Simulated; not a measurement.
## Variants of one calculation on ZnSnP2 (Pna2_1, 16 atoms in the cell)

```
ZnSnP2
1.0
    6.89608     0.00000     0.00000
    0.00000     8.14405     0.00000
    0.00000     0.00000     6.56734
Zn Sn P
4 4 8
Cartesian
  0.57237   5.09003   0.00000
  6.32371   3.05402   3.28367
  4.02042   7.12605   0.00000
  2.87567   1.01801   3.28367
  0.53789   1.01801   0.00000
  6.35819   7.12605   3.28367
  3.98594   3.05402   0.00000
  2.91015   5.09003   3.28367
  0.46893   0.91213   2.39708
  6.42715   7.23192   5.68075
  3.91698   3.15989   2.39708
  2.97911   4.98416   5.68075
  0.65513   5.21220   2.59410
  6.24096   2.93186   5.87777
  4.10317   7.00389   2.59410
  2.79291   1.14017   5.87777
```

Base run A: PBE, self-consistent single point.

Its settings: basis.ecutwfc = 420 eV; kpoints.mp_grid.grid = 3 3 3; hamiltonian.xc = pbe; hamiltonian.pseudopotentials = {kind: paw} (the program's default PAW files); scf.occupations.method = cold; scf.occupations.width = 0.1 eV.

The starting cell was generated: these elements placed on a structure prototype, without a prior relaxation; it need not be a known phase or ordering of this composition. In the base run, with a pressure of about 6 GPa the cell is away from its equilibrium volume at this level. In the base run, forces exceed 1 eV/Å. The program's pressure includes its estimate of the finite-basis (Pulay) stress.

ΔF is the free energy per atom less that of run A. 

Run A gave: pressure (GPa) 6.16; largest force (eV/Å) 3.218; gap on the mesh (eV) 1.307; k-points 8.

Runs:
- B: crystal.symmetry.detect: default → false
- C: kpoints.mp_grid.grid: 3 3 3 → 2 1 2; kpoints.mp_grid.shift: default → 0.5 0.5 0.5
- D: scf.convergence.dr2_threshold: default (1e-07 eV) → 1e-06 eV
- E: scf.mixing.preconditioner: default (the program chose Resta) → kerker; scf.mixing.q_tf: default → 3
- F: basis.precision: default → f64

Task: What does run C change against A?

Result: The free energy drops by 96.6 meV/atom, the pressure goes from 6.16 to 5.68 GPa, the largest force goes from 3.218 to 3.241 eV/Å and the gap on the mesh goes from 1.307 to 2.513 eV.

```csv
run,ΔF (meV/atom),pressure (GPa),largest force (eV/Å),gap on the mesh (eV),k-points
A,0.00,6.16,3.218,1.307,8
B,0.00,6.16,3.218,1.307,14
C,-96.6,5.68,3.241,2.513,1
D,0.00,6.16,3.218,1.307,8
E,0.00,6.16,3.218,1.307,8
F,0.00,6.16,3.218,1.307,8
```

Keys are those of the program.
